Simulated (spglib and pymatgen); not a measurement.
## YbNi: a form to analyse

An unreduced description of a crystal follows.

```
CELL_PARAMETERS angstrom
      0.00000     4.04049     5.38617
      7.29228     0.00000     5.38617
      7.29228     4.04049     5.38617
ATOMIC_POSITIONS crystal
  Ni 0.36658 0.55468 0.32451
  Ni 0.16722 0.85532 0.52387
  Ni 0.11002 0.85532 0.08107
  Ni 0.30938 0.55468 0.88171
  Yb 0.67988 0.07645 0.51121
  Yb 0.79672 0.33355 0.89437
  Yb 0.43698 0.33355 0.75411
  Yb 0.03962 0.07645 0.65147
```

**Question.** Reduce this cell to its standard setting and name the space group.

**Answer.** Orthorhombic, point group mmm, Pearson symbol oP8; the primitive cell holds 8 atoms. Sites, in one of the equivalent choices of origin:

Space group Pnma (No. 62); a = 7.292 Å, b = 4.040 Å, c = 5.386 Å, α = 90.00°, β = 90.00°, γ = 90.00°

```
atom  site  symmetry       x       y       z
----  ----  --------  ------  ------  ------
Yb      4c       .m.  0.1799  0.2500  0.1214
Ni      4c       .m.  0.0286  0.2500  0.5997
```

The structure is the DFT-relaxed one (GGA, GGA+U or r2SCAN) of Materials Project entry mp-1080433. Worked out with spglib and pymatgen to 0.01 Å.
